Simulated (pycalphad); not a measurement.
CALPHAD calculation (pycalphad, COST 507 light-alloy database (1999)), 1 atm. The database dates from 1999; later assessments differ in places, in temperatures and in the compounds included. The system is extrapolated from its subsystems; higher-order compounds may be missing. Amounts are mole fractions of atoms.

Task: Give the equilibrium state of Mg-24.43Cu-10.91Al-0.3776Li (wt.%) at 800 K.

Result: liquid, fraction 0.941, with 21.1 Cu, 10.2 Al, 0.41 Li wt.%; LAVES_C15, fraction 0.059, with 61.3 Cu, 18.5 Al, no Li wt.%.

Task: Give the equilibrium state of Mg-24.43Cu-10.91Al-0.3776Li (wt.%) at 750 K.

Result: hcp, fraction 0.694, with 0.01 Cu, 3.7 Al, 0.65 Li wt.%; LAVES_C15, fraction 0.306, with 58.3 Cu, 20.9 Al, no Li wt.%.

Database names, with the compositions (at.%) that they take in these runs: LAVES_C15: Cu 36-39 Mg 33 Al 28-30. An entry "none" or "no" means that the model of the phase leaves that element out.
